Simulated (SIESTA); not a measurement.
Worked example: self-consistent single point of KCl (I4mm, 2 atoms in the cell) in SIESTA.

Method of the run: GGA PBE, numerical atomic orbitals DZP, PseudoDojo PBE standard norm-conserving potentials (rewritten from UPF to PSML) run with SIESTA.

```
CELL_PARAMETERS angstrom
      0.00000     3.13557     3.13557
      3.13557     0.00000     3.13557
      3.13557     3.13557     0.00000
ATOMIC_POSITIONS crystal
  K  0.00797 0.00797 0.99203
  Cl 0.50000 0.50000 0.50000
```

Reference input (self-consistent single point, DFT, GGA PBE, numerical atomic orbitals DZP, PseudoDojo PBE standard norm-conserving potentials (rewritten from UPF to PSML)): XC.functional = GGA; XC.authors = PBE; potentials = PseudoDojo PBE standard; PAO.BasisSize = DZP; PAO.EnergyShift = 0.005 Ry; MeshCutoff = 350 Ry; kgrid.MonkhorstPack = 7 7 7; OccupationFunction = FD; ElectronicTemperature = 0.02 eV; MaxSCFIterations = 150; SCF.Mixer.Method = Broyden; SCF.Mixer.Weight = 0.2. This run's input differs from it in these lines:

```diff
@@ -28,5 +28,5 @@
 %block kgrid.MonkhorstPack
-    7   0   0  0.0
-    0   7   0  0.0
-    0   0   7  0.0
+    9   0   0  0.5
+    0   9   0  0.5
+    0   0   9  0.5
 %endblock kgrid.MonkhorstPack
```

The program printed (abridged):

```
        iscf     Eharris(eV)        E_KS(eV)     FreeEng(eV)     dDmax    Ef(eV) dHmax(eV)
   scf:    1    -1267.583762    -1267.046564    -1267.046564  0.561173 -6.333845  2.565182
   scf:    2    -1267.313068    -1267.188157    -1267.188157  0.070576 -3.617131  1.530983
   scf:    3    -1267.315371    -1267.273232    -1267.273232  0.113143 -4.325270  0.295684
   scf:    4    -1267.276874    -1267.275292    -1267.275292  0.022867 -4.490555  0.080061
   scf:    5    -1267.275567    -1267.275446    -1267.275446  0.009025 -4.559480  0.020123
   scf:    6    -1267.275478    -1267.275462    -1267.275462  0.003058 -4.550907  0.010053
   scf:    7    -1267.275472    -1267.275467    -1267.275467  0.002522 -4.541823  0.001786
   scf:    8    -1267.275467    -1267.275467    -1267.275467  0.000367 -4.540551  0.000083
   scf:    9    -1267.275467    -1267.275467    -1267.275467  0.000017 -4.540486  0.000035
SCF Convergence by DM+H criterion
max |DM_out - DM_in|         :     0.0000172913
max |H_out - H_in|      (eV) :     0.0000351250
SCF cycle converged after 9 iterations

Using DM_out to compute the final energy and forces

siesta: E_KS(eV) =            -1267.2755

siesta: E_KS - E_eggbox =     -1267.2755

siesta: Atomic forces (eV/Ang):
     1    0.000003    0.000003   -0.093578
     2   -0.000003   -0.000003    0.093849
   Tot    0.000000    0.000000    0.000271
   Max    0.093849
   Res    0.054105    sqrt( Sum f_i^2 / 3N )
   Max    0.093849    constrained

Stress tensor Voigt[x,y,z,yz,xz,xy] (kbar):      -17.76      -17.76      -18.66       -0.01       -0.01       -0.01
(Free)E + p*V (eV/cell)    -1266.5805
Target enthalpy (eV/cell)    -1267.2755

siesta: Program's energy decomposition (eV):
siesta: FreeEng =     -1267.275467

   [... lines left out ...]
siesta:    -0.011086   -0.000004   -0.000004
siesta:    -0.000004   -0.011086   -0.000004
siesta:    -0.000004   -0.000004   -0.011645

siesta: Cell volume =         61.656294 Ang**3

siesta: Pressure (static):
siesta:                Solid            Molecule  Units
siesta:           0.00012277          0.00010574  Ry/Bohr**3
siesta:           0.01127188          0.00970868  eV/Ang**3
siesta:          18.05954126         15.55502460  kBar
```

The run converged in 9 iterations. Against the reference run the free energy hardly moves (within 1 meV/atom), the pressure stays at 1.81 GPa, the largest force stays at 0.094 eV/Å and the gap on the mesh goes from 5.144 to 5.232 eV.

The starting cell has typed, rounded lattice constants, without a prior relaxation at this level. Its lattice was rescaled by up to half a per cent. One atom was moved a little off its site on purpose. Values carry the incompleteness of an atom-centred basis. The basis of the alkali or alkaline-earth atoms may lack their empty d shell, which can raise the gap. Another mesh or the band path of this cell gives a smaller gap, so this value is not converged in the mesh.
